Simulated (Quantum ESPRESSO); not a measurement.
The end of a Quantum ESPRESSO log for CuI (R3m, 2 atoms in the cell) (DFT, PBEsol, plane waves, SSSP 1.1.2 efficiency (PBE) pseudopotentials):

```
     Self-consistent Calculation

     iteration #  1     ecut=    50.00 Ry     beta= 0.70

     total energy              =    -775.23199761 Ry
     estimated scf accuracy    <       1.68780491 Ry

     iteration #  2     ecut=    50.00 Ry     beta= 0.70

     total energy              =    -775.81840327 Ry
     estimated scf accuracy    <       5.73345509 Ry

     iteration #  3     ecut=    50.00 Ry     beta= 0.70

     total energy              =    -776.36686642 Ry
     estimated scf accuracy    <       0.35047269 Ry

   [... 9 blocks of this kind left out ...]

     iteration # 13     ecut=    50.00 Ry     beta= 0.70

     negative rho (up, down):  9.453E-06 0.000E+00

     total energy              =    -776.40135132 Ry
     estimated scf accuracy    <       0.00000002 Ry

     iteration # 14     ecut=    50.00 Ry     beta= 0.70

 %%%%%%%%%%%%%%%%%%%%%%%%%%%%%%%%%%%%%%%%%%%%%%%%%%%%%%%%%%%%%%%%%%%%%%%%%%%%%%
     Error in routine cdiaghg (58):
     S matrix not positive definite
 %%%%%%%%%%%%%%%%%%%%%%%%%%%%%%%%%%%%%%%%%%%%%%%%%%%%%%%%%%%%%%%%%%%%%%%%%%%%%%

     stopping ...
```

Main settings of its input:

- ecutwfc = 50 Ry
- ecutrho = 400 Ry
- occupations = smearing
- smearing = fd
- degauss = 0.0036749 Ry
- input_dft = pbesol
- potentials = {Cu: Cu_pbe_v1.2.uspp.F.UPF, I: I.pbe-n-kjpaw_psl.0.2.UPF}
- K_POINTS = automatic 3 3 3 0 0 0
- conv_thr = 1e-10 Ry

### Question
What can be behind this stop?

### Answer
Usual suspects for this error, not tested here, are overlapping augmentation spheres, a poor potential file, or a solver that has lost orthogonality.

The starting cell has typed, rounded lattice constants, without a prior relaxation at this level. Its lattice was rescaled by up to half a per cent. One atom was moved a little off its site on purpose.
